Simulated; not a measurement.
Job for the program: R-BLYP/def2-TZVPP on C3H9N (SMILES CCCN).

Input for the program:
```yaml
crystal:
  periodic: [false, false, false]
  atoms:
    - {symbol: C, position_ang: [1.71361766, 0.17811216, 0.24788524]}
    - {symbol: C, position_ang: [0.21126878, 0.22669426, 0.51304272]}
    - {symbol: C, position_ang: [-0.61649830, -0.29619460, -0.66272626]}
    - {symbol: N, position_ang: [-2.06723180, -0.28090217, -0.48626775]}
    - {symbol: H, position_ang: [1.97869787, 0.78167447, -0.62362918]}
    - {symbol: H, position_ang: [2.04537906, -0.84462315, 0.05283960]}
    - {symbol: H, position_ang: [2.28354320, 0.55532150, 1.09850842]}
    - {symbol: H, position_ang: [-0.09476635, 1.25541180, 0.73229117]}
    - {symbol: H, position_ang: [-0.02818689, -0.36240326, 1.40496877]}
    - {symbol: H, position_ang: [-0.31729871, -1.32483212, -0.88632667]}
    - {symbol: H, position_ang: [-0.38222648, 0.28805242, -1.55790471]}
    - {symbol: H, position_ang: [-2.39314702, 0.66266273, -0.30761624]}
    - {symbol: H, position_ang: [-2.33315105, -0.83897404, 0.31766834]}
basis:
  gaussian:
    orbitals: def2-TZVPP
hamiltonian:
  xc: {name: BLYP}
scf: {lower_state_search: off}
```

Program output:

```
WARN dft: RAYON_NUM_THREADS=1 ignored (pool sized by the plan → 1); use --threads N
Functional definition: BLYP
these checks for a lower state are left out or cut short: stability, starts, cluster_reference, orbital_swaps, neighbouring_geometries, increment
integrals: 0.14 GiB planned
1226 factors; their error is unknown
mean field: 1.22 GiB planned
mean field evaluation 1: about -4727.8989 eV, gradient 9.3e1 eV
mean field evaluation 2: about -4680.3308 eV, gradient 1.6e2 eV
mean field evaluation 4: about -4746.8358 eV, gradient 1.4e1 eV
mean field evaluation 8: about -4747.2742 eV, gradient 2.8e-1 eV
mean field evaluation 16: about -4747.2358 eV, gradient 2.5e-4 eV
mean field -4747.23584919 eV, -174.4576996659 hartree, gradient 2.6e-6 eV, S^2 0.000000; 0 other end points of the search recorded, 0 dependent functions left out
reference -4747.23622742 eV, -174.4577135653 hartree; 17, 17 occupied and 233, 233 virtual orbitals, 1226 factors
Total energy: -4747.23622742 eV, -174.4577135653 hartree
Checks for a lower state left out: stability, starts, cluster_reference, orbital_swaps, neighbouring_geometries, increment
```

The calculation finished and met its thresholds.

Cost: very roughly 2.6 core-seconds.
